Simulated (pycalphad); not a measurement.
**Phase fractions of Al-26.8W (wt.%)**

Source of the numbers: pycalphad with the COST 507 light-alloy database (1999); pressure 1 atm. The database dates from 1999; later assessments differ in places, in temperatures and in the compounds included. Phase fractions are per mole of atoms.

```
T (K)  liquid   AL4W   AL5W  AL12W    fcc
-----  ------  -----  -----  -----  -----
1550    1.000      -      -      -      -
1500    0.932  0.068      -      -      -
1450    0.860  0.140      -      -      -
1400    0.820  0.180      -      -      -
1350    0.795  0.205      -      -      -
1300    0.779  0.221      -      -      -
1250    0.767  0.233      -      -      -
1200    0.760  0.240      -      -      -
1125    0.702      -  0.298      -      -
1075    0.699      -  0.301      -      -
1025    0.697      -  0.303      -      -
975     0.695      -  0.305      -      -
925         -      -      -  0.662  0.338
875         -      -      -  0.662  0.338
825         -      -      -  0.662  0.338
775         -      -      -  0.663  0.337
725         -      -      -  0.663  0.337
675         -      -      -  0.663  0.337
625         -      -      -  0.663  0.337
575         -      -      -  0.663  0.337
525         -      -      -  0.663  0.337
```

Database names, with the compositions (at.%) that they take in these runs: AL4W: Al 80 W 20; AL5W: Al 83 W 17; AL12W: Al 92 W 8.
